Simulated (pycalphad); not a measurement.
Effect of Zn content in Sn-Zn

All values are pycalphad results on the COST 507 light-alloy database (1999) (1 atm), not direct measurements. The data set is of 1999 and partly superseded. Amounts are mole fractions of atoms.

Problem. One of these alloys has its liquidus at 658 K, its solidus at 472 K, and holds HCP_ZN 0.90, BCT_A5 0.10 at 325 K. Which?
A) Sn-59.8Zn (at.%)
B) Sn-14.95Zn (at.%)
C) Sn-22.43Zn (at.%)
D) Sn-89.7Zn (at.%)
E) Sn-29.9Zn (at.%)
F) Sn-7.47Zn (at.%)

Solution. D, Sn-89.7Zn (at.%). The others: Sn-7.47Zn (at.%), liquidus 485, solidus 472; Sn-14.95Zn (at.%), liquidus 481, solidus 472; Sn-22.43Zn (at.%), liquidus 518, solidus 472; Sn-29.9Zn (at.%), liquidus 548, solidus 472; Sn-59.8Zn (at.%), liquidus 626, solidus 472

HCP_ZN is hcp (Zn); BCT_A5 is bct (Sn).
